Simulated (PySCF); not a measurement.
Gas-phase reaction: 3 GeHCl + 2 H = GeHCl₃ + 2 GeH₂

Energies from PySCF (xtb for GFN2), thermal terms from the rigid-rotor harmonic-oscillator model, ideal gas at 1 bar. † marks an energy on the PBE0/def2-TZVP geometry and frequencies; other levels use their own. CCSD(T) freezes the core. Open shells (unrestricted): H (multiplicity 2); the rest are closed-shell singlets. GFN2 has no spin-polarisation term. Ge: all electrons, no relativistic terms. GeHCl, GeH₂: computed as isolated molecules; such fragments, hydroxides, amides, oligomers or adducts are transient or little studied in the gas. CCSD(T) isn't extrapolated to the basis-set limit; its ΔH°(298 K) is -453.0 kJ in def2-SVP and -464.6 kJ in def2-TZVPP. The harmonic model lacks anharmonicity and excited electronic states, which grow with temperature; levels with a mode under 35 cm⁻¹ are left out.

ΔH° and ΔS° at 298 K: BLYP/def2-TZVP† -383 kJ, -252 J/K; CCSD(T)/def2-TZVPP† -465 kJ, -252 J/K; GFN2-xTB -386 kJ, -246 J/K; HF/def2-TZVP† -357 kJ, -252 J/K; M06-2X/def2-TZVP† -446 kJ, -252 J/K; PBE0/def2-QZVP† -426 kJ, -252 J/K.

Question: With the heat capacities included, give log10 K (1 bar) at 500, 800, 1200, 2000, 2500 K from BLYP/def2-TZVP†, CCSD(T)/def2-TZVPP†, GFN2-xTB, HF/def2-TZVP†, M06-2X/def2-TZVP†, PBE0/def2-QZVP†.

Answer: 
```
T (K)  BLYP/def2-TZVP†  CCSD(T)/def2-TZVPP†  GFN2-xTB  HF/def2-TZVP†  M06-2X/def2-TZVP†  PBE0/def2-QZVP†
-----  ---------------  -------------------  --------  -------------  -----------------  ---------------
500               26.7                 35.3      27.4           24.0               33.3             31.2
800               11.6                 16.9      12.1            9.9               15.7             14.4
1200               3.1                  6.6       3.6            2.0                5.8              5.0
2000              -3.7                 -1.5      -3.3           -4.3               -2.0             -2.6
2500              -5.7                 -4.0      -5.3           -6.2               -4.4             -4.8
```
